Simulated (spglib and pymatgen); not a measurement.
Space group I-42m (No. 121); a = b = 6.872 Å, c = 9.818 Å, α = β = γ = 90.00°

| atom | site | symmetry | x | y | z |
|---|---|---|---|---|---|
| Y | 2a | -42m | 0.0000 | 0.0000 | 0.0000 |
| Sn | 8i | ..m | 0.1744 | 0.1744 | 0.2937 |
| Sn | 4c | 222. | 0.0000 | 0.5000 | 0.0000 |
| Ru | 8i | ..m | 0.3260 | 0.3260 | 0.0774 |

### Question
List the spots of the zero-order Laue zone for the beam along [011].

### Answer
one of each Friedel pair, out to 0.71 1/Å (kinematic intensities, thin crystal, no double diffraction; above 0.5 % of the strongest):

```json
[
 {"hkl": "0 1 -1", "g (1/Å)": "0.178", "d (Å)": "5.630", "I (%)": "13"},
 {"hkl": "200", "g (1/Å)": "0.291", "d (Å)": "3.436", "I (%)": "21"},
 {"hkl": "2 1 -1", "g (1/Å)": "0.341", "d (Å)": "2.933", "I (%)": "51"},
 {"hkl": "2 -1 1", "g (1/Å)": "0.341", "d (Å)": "2.933", "I (%)": "51"},
 {"hkl": "0 2 -2", "g (1/Å)": "0.355", "d (Å)": "2.815", "I (%)": "100"},
 {"hkl": "2 2 -2", "g (1/Å)": "0.459", "d (Å)": "2.178", "I (%)": "30"},
 {"hkl": "2 -2 2", "g (1/Å)": "0.459", "d (Å)": "2.178", "I (%)": "30"},
 {"hkl": "0 3 -3", "g (1/Å)": "0.533", "d (Å)": "1.877", "I (%)": "10"},
 {"hkl": "2 3 -3", "g (1/Å)": "0.607", "d (Å)": "1.647", "I (%)": "17"},
 {"hkl": "2 -3 3", "g (1/Å)": "0.607", "d (Å)": "1.647", "I (%)": "17"},
 {"hkl": "4 1 -1", "g (1/Å)": "0.609", "d (Å)": "1.643", "I (%)": "16"},
 {"hkl": "4 -1 1", "g (1/Å)": "0.609", "d (Å)": "1.643", "I (%)": "16"},
 {"hkl": "4 2 -2", "g (1/Å)": "0.682", "d (Å)": "1.467", "I (%)": "17"},
 {"hkl": "4 -2 2", "g (1/Å)": "0.682", "d (Å)": "1.467", "I (%)": "17"},
 {"hkl": "0 4 -4", "g (1/Å)": "0.710", "d (Å)": "1.408", "I (%)": "15"}
]
```

Structure: Materials Project mp-639910, relaxed with DFT. Worked out with spglib and pymatgen to 0.01 Å.
